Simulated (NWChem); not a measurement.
C2H8BNO; SMILES CNBOC

```xyz
13

B      0.8017     0.0296     0.0000
H      1.9430    -0.3739     0.0000
N     -0.2625    -0.8888     0.0000
C     -0.1329    -2.3227     0.0000
H     -1.2203    -0.5573     0.0000
H     -0.5929    -2.7862    -0.8905
H     -0.5929    -2.7862     0.8905
H      0.9323    -2.5920     0.0000
O      0.6270     1.3854     0.0000
C     -0.6417     1.9675     0.0000
H     -1.2283     1.6878     0.8954
H     -0.5303     3.0619     0.0000
H     -1.2283     1.6878    -0.8954
```
Atoms are numbered in this order, from 1.

Results from NWChem. Pople sets run with spherical d functions. Geometry: optimised at PBE0/def2-SVP. No frequency run checked for a minimum. Static field.

For level PBE/6-31+G*:

* **isotropic polarisability (bohr³)**: 52.0
* **anisotropy (bohr³)**: 20.6

Problem. What are these values for level Hartree-Fock/6-31+G*?

Solution. 
- isotropic polarisability (bohr³) = 44.8
- anisotropy (bohr³) = 14.0
